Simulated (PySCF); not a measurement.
Si(H)2(Vi)2, SMILES C=C[SiH2]C=C (C4H8Si), B3LYP/def2-SVP optimised geometry.

```
13

Si    -1.60    -0.35     0.00
C     -2.29    -1.21    -1.52
C     -3.08    -0.62    -2.43
C      0.28    -0.35     0.00
C      1.03    -0.93     0.95
H     -2.13     1.05     0.00
H     -2.05    -1.05     1.25
H     -2.03    -2.27    -1.68
H     -3.46    -1.15    -3.31
H     -3.37     0.43    -2.34
H      0.79     0.14    -0.83
H      2.13    -0.91     0.92
H      0.59    -1.44     1.81
```

Density from PySCF with B3LYP/def2-TZVP at that geometry.

Minimum of the electron density along straight lines between bonded atoms, close to the bond critical point (lines longer than 1.1 times the sum of covalent radii, or with two minima, are not listed):

```tsv
bond	length / Å	ρ at the minimum / e bohr⁻³	∇²ρ there / e bohr⁻⁵	position (fraction from the first atom)
Si1–C2	1.879	0.120	0.19	0.39
C2–C3	1.341	0.346	-1.05	0.49
Si1–C4	1.879	0.120	0.19	0.39
C4–C5	1.341	0.346	-1.05	0.49
Si1–H6	1.495	0.120	0.13	0.49
Si1–H7	1.495	0.120	0.13	0.49
C2–H8	1.099	0.274	-0.93	0.64
C3–H9	1.097	0.279	-0.97	0.65
C3–H10	1.096	0.279	-0.98	0.65
C4–H11	1.099	0.274	-0.93	0.64
C5–H12	1.097	0.279	-0.97	0.65
C5–H13	1.096	0.279	-0.98	0.65
```
